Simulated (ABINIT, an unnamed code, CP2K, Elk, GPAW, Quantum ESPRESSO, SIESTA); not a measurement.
# Code comparison for SrCaI4 (P1, 6 atoms in the cell)

Self-consistent single point, at a second geometry (lattice scaled by 0.98). First geometry:

```
SrCaI4
1.0
    7.28074     0.00000     0.00000
    0.00000     4.66211     0.00000
   -0.03196     0.00000     8.10929
Sr Ca I
1 1 4
Direct
  0.00132   0.00308   0.99831
  0.00124   0.50009   0.49820
  0.23815   0.99865   0.34718
  0.76100   0.00304   0.65275
  0.24960   0.50046   0.82449
  0.74868   0.49467   0.17907
```

Shared settings, as the unnamed code writes them: kpoints.mp_grid.grid = 2 3 2; scf.occupations.method = fixed. Potentials and cutoffs stand in the table.

| code | model | ΔF from the first geometry (meV/atom) | pressure (GPa) | largest force (eV/Å) | gap on the mesh (eV) | cutoff |
|---|---|---|---|---|---|---|
| Quantum ESPRESSO | PBEsol, PseudoDojo standard norm-conserving (PBESOL) pseudopotentials | -5.4 | 0.32 | 0.179 | 3.599 | 70 Ry |
| Elk | PBEsol, all-electron FP-LAPW, Elk's shipped species files, default APW+lo basis | -6.8 | – | – | 3.676 | rgkmax 7 |
| GPAW | PBEsol, GPAW PAW datasets PBEsol (made by gpaw-setup) | -3.5 | 0.45 | 0.202 | 3.612 | 600 eV |
| SIESTA | GGA PBEsol, numerical atomic orbitals DZP, PseudoDojo PBEsol standard norm-conserving potentials (rewritten from UPF to PSML) | 3.5 | 1.11 | 0.702 | 4.338 | grid 300 Ry |
| unnamed code | PBEsol, PAW files made with PBE | -5.1 | 0.34 | 0.181 | 3.601 | default |
| CP2K | PBEsol, GPW, DZVP-MOLOPT-SR-GTH basis, GTH-PBE potentials (GTH_POTENTIALS) | 0.1 | 0.71 | 0.336 | 3.661 | grid 500 Ry |
| ABINIT | PBEsol, norm-conserving pseudopotentials (PseudoDojo nc-sr-04 PBEsol standard) | -5.4 | 0.32 | 0.179 | 3.599 | 70 Ry |

Size of the force on each atom (eV/Å): Sizes of forces hide their directions.

```
code                Sr1    Ca2     I3     I4     I5     I6
----------------  -----  -----  -----  -----  -----  -----
Quantum ESPRESSO  0.143  0.079  0.179  0.114  0.130  0.074
GPAW              0.147  0.080  0.202  0.136  0.149  0.083
SIESTA            0.226  0.136  0.702  0.598  0.543  0.452
unnamed           0.144  0.079  0.181  0.116  0.131  0.074
CP2K              0.158  0.089  0.336  0.261  0.246  0.166
ABINIT            0.143  0.079  0.179  0.114  0.130  0.074
```

A dash marks a value that a program does not give, or that is left out as unsure.

Gaps are read on the mesh.

On the unnamed code's run: spin-orbit coupling is off.

The spread over the programs that give each value: ΔF from the first geometry within 10.3 meV/atom; pressure within 0.79 GPa; largest force within 0.523 eV/Å; gap on the mesh within 0.739 eV.

SIESTA and CP2K use small atom-centred bases, whose incompleteness enters pressures, forces and empty levels differently from a plane-wave cutoff. Elk treats all electrons, but the usual bases taken here (sphere radii, linearisation, local orbitals, empty states) were not tested for convergence, so the values are no reference for the others. The unnamed code's pressure is given at a fixed set of plane waves, as the other plane-wave codes print theirs. In the gap, SIESTA (by 0.739) lies more than 0.12 eV from the median of the plane-wave programs. In the force vectors, SIESTA (by 0.523) and CP2K (by 0.157) lie more than 0.08 eV/Å from the median of the plane-wave programs.

The starting cell comes from a database of computed structures (which also holds hypothetical and non-ambient phases and stackings), without a prior relaxation at this level. Its atoms were displaced at random from the sites of space group no. 10. For this run, on top of that: lattice scaled by 0.98.

Keys are those of the unnamed code.
